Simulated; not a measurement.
Output of an unnamed-code run (abridged):

```
WARN dft: RAYON_NUM_THREADS=1 ignored (pool sized by the plan → 1); use --threads N
Pseudopotentials: kind: paw
Pseudopotential: Ti, paw, valence charge 12
Pseudopotential: O, paw, valence charge 6
Crystal: 6 atoms, lattice volume = 61.802 Å³
Basis set: ecut = 420.4159175005146 eV, 1193 PW (Γ), exchange–correlation on 64×64×40 points (8 copies of the dense FFT grid, shifted against one another)
Bands: 30, of which v1, the nominal top of the filled ones, is band 24 counted from 1 (23 counted from 0)
Symmetry: 4 space group operations
Space group: Cmm2 (ITA 35), of the structure as read, at distance tolerance 4.0e-5 Å
k-points: 36 of 175 (time reversal used)
Initial density: superposition of atomic densities (neutral atoms: chi_scale 0, normalization atom), corrected by the library's trained network
Initial wavefunctions: pseudopotential atomic-orbital guess
Eigensolver: davidson
Functional: x = pbe(κ = 0.804, μ = 0.2195149727645171), c = pbe(β = 0.06672455060314922)
SCF iter   1: F=—  HF=-7277.253317 eV  |F-HF|=—  |Δ(HF+E_count)|=         —  Δρ=2.16e-3  dr2=1.75e-3  ethr=1.77e-3  ⟨swp⟩=5.1  Hψ=4330  notcnv=0
all-band conjugate gradients solve this SCF's bands
preconditioner: auto → Resta (q_TF=auto, 2.616 Å⁻¹)
SCF iter   2: F=—  HF=-7277.254025 eV  |F-HF|=—  |Δ(HF+E_count)|=   7.08e-4  Δρ=1.28e-3  dr2=5.19e-4  ethr=3.65e-6  ⟨swp⟩=2.4  Hψ=1985  notcnv=0
SCF iter   3: F=—  HF=-7277.254292 eV  |F-HF|=—  |Δ(HF+E_count)|=   2.66e-4  Δρ=6.37e-4  dr2=1.57e-4  ethr=1.08e-6  ⟨swp⟩=2.2  Hψ=1570  notcnv=0
SCF iter   4: F=—  HF=-7277.254434 eV  |F-HF|=—  |Δ(HF+E_count)|=   1.43e-4  Δρ=1.13e-4  dr2=7.50e-6  ethr=3.26e-7  ⟨swp⟩=2.2  Hψ=1620  notcnv=0
SCF iter   5: F=—  HF=-7277.254337 eV  |F-HF|=—  |Δ(HF+E_count)|=   9.76e-5  Δρ=4.51e-5  dr2=1.46e-6  ethr=1.56e-8  ⟨swp⟩=2.1  Hψ=1598  notcnv=0
SCF iter   6: F=—  HF=-7277.254337 eV  |F-HF|=—  |Δ(HF+E_count)|=   1.11e-7  Δρ=2.33e-5  dr2=3.30e-7  ethr=3.04e-9  ⟨swp⟩=2.1  Hψ=1691  notcnv=0
SCF iter   7: F=-7277.254337 eV  HF=-7277.254337 eV  |F-HF|=1.49e-8  |Δ(HF+E_count)|=   6.84e-8  Δρ=1.22e-5  dr2=8.70e-8  ethr=2.08e-10  ⟨swp⟩=7.1  Hψ=4328  notcnv=0
SCF 1 converged in 7 iterations: F = -7277.254337 eV  dr2 = 8.70e-8
SCF converged after 7 iterations
Free energy (F): -7277.254337 eV
Harris-Foulkes:  -7277.254337 eV  (|F-HF|=1.49e-8)
Internal energy: -7277.254337 eV  (E = F + TS)
E sigma→0 (E₀):  -7277.254337 eV
Fermi energy:    10.217460 eV
--- Per-component energies (eV) ---
  E_band       = -383.915687
  E_kinetic    = 1249.082368
  E_local      = -3070.135220  (includes V_loc(G=0)·N_el)
  E_nonlocal   = 196.575803
  E_hartree    = 1170.708297
  E_xc         = -493.298257
  E_vxc        = -624.816702  (∫ρ·V_xc dr)
  E_paw        = -2722.268821  (= ΣΔE_a)
  E_vpaw       = -476.042067  (= ΣTr[D̂ρ^β])
  E_aug_tail   = 0.010120  (compensation charges beyond the density's cutoff)
  E_ewald      = -3607.928626
  E_smearing   = -0.000000  (= −TS)
  E_closure    = -0.000000  (closes the sum)
  Σ components = -7277.254337   (vs F -7277.254337, Δ=0.00e0)
--- Forces (eV/Å), atoms counted from 1 ---
  atom   1  Ti    -0.00000000     0.00000000    -0.07441625
  atom   2  Ti    -0.00000000     0.00000000     0.01650719
  atom   3  O     -0.10270046    -0.10270046    -0.00919345
  atom   4  O     -0.12795055     0.12795055     0.03815582
  atom   5  O      0.12795055    -0.12795055     0.03815582
  atom   6  O      0.10270046     0.10270046    -0.00919345
  max |Σ_I F_I| component: 1.57e-5 eV/Å
--- Stress (GPa, compression-positive) ---
        8.011160      -0.180758      -0.000000
       -0.180758       8.011160      -0.000000
       -0.000000      -0.000000       7.536607
  P = ⅓ Tr σ = 7.8530 GPa (78.530 kbar)
  The stress holds the Pulay correction. Without it, at fixed plane waves, as pw.x and ABINIT print it: P = 7.1204 GPa
--- Band table (eV; the first three rows and the last of 36) ---
  k-point 0: bands = ["-47.5317", "-47.5045", "-23.8628", "-23.8602", "-23.6892", "-23.6808", "-23.6478", "-23.6086", "-8.9686", "-7.7852", "-7.0156", "-7.0089", "3.4805", "3.8854", "4.3082", "5.4132", "5.4163", "6.7282", "6.7309", "7.2852", [...]
  k-point 1: bands = ["-47.5232", "-47.4972", "-23.8391", "-23.8374", "-23.7367", "-23.7021", "-23.6848", "-23.6774", "-8.7540", "-7.6638", "-7.1185", "-7.1122", "3.7748", "4.1078", "4.5437", "5.2260", "5.2291", "6.7083", "7.1025", "7.1049", [...]
  k-point 2: bands = ["-47.5039", "-47.4807", "-23.9314", "-23.9069", "-23.7830", "-23.7816", "-23.6777", "-23.6733", "-8.2252", "-7.4290", "-7.3481", "-7.3426", "4.4738", "4.5995", "5.1677", "5.1710", "5.2261", "5.7137", "6.5227", "7.5271", [...]
  k-point 35: bands = ["-47.4879", "-47.4677", "-24.0814", "-24.0707", "-23.7283", "-23.7258", "-23.6830", "-23.6812", "-7.7415", "-7.6130", "-7.4085", "-7.2819", "4.3346", "4.5541", "4.7734", "4.9147", "5.6148", "5.9097", "6.6510", "6.6799", [...]
```

The structure:

```xyz
6
Lattice="4.5762 0.0000 0.0000 0.0000 4.5762 0.0000 0.0000 0.0000 2.9511" Properties=species:S:1:pos:R:3 pbc="T T T"
Ti     0.0000     0.0000     0.0500
Ti     2.2881     2.2881     1.4756
O      1.3958     1.3958     0.0000
O      3.6839     0.8924     1.4756
O      0.8924     3.6839     1.4756
O      3.1805     3.1805     0.0000
```

Q: Write an input that gives this output.

A: Other spellings and defaults could give the same log, and not every line can be read from it. The input that was run (DFT, PBE, plane waves, default PAW files):

Input for the unnamed code:
```yaml
crystal:
  lattice:
    - [4.57623000, 0.00000000, 0.00000000]
    - [0.00000000, 4.57623000, 0.00000000]
    - [0.00000000, 0.00000000, 2.95112000]
  atoms:
    - { symbol: Ti, position: [0.00000000, 0.00000000, 0.01694300] }
    - { symbol: Ti, position: [0.50000000, 0.50000000, 0.50000000] }
    - { symbol: O, position: [0.30500000, 0.30500000, 0.00000000] }
    - { symbol: O, position: [0.80500000, 0.19500000, 0.50000000] }
    - { symbol: O, position: [0.19500000, 0.80500000, 0.50000000] }
    - { symbol: O, position: [0.69500000, 0.69500000, 0.00000000] }
basis:
  ecutwfc: 30.9 Ry
kpoints:
  mp_grid: { grid: [5, 5, 7] }
hamiltonian:
  xc: pbe
  pseudopotentials: { kind: paw }
scf:
  occupations: { method: fermi_dirac, width: 0.0037 Ry }
output:
  forces: true
  eigenvalues: true
  stress: true
```

The starting cell has typed, rounded lattice constants, without a prior relaxation at this level. Its lattice was rescaled by up to half a per cent. One atom was moved a little off its site on purpose. With a pressure of about 8 GPa the cell is away from its equilibrium volume at this level. The unnamed code's pressure includes its estimate of the finite-basis (Pulay) stress. Without the estimate this run gives 7.12 GPa.

The unnamed code is a program for electronic structure.
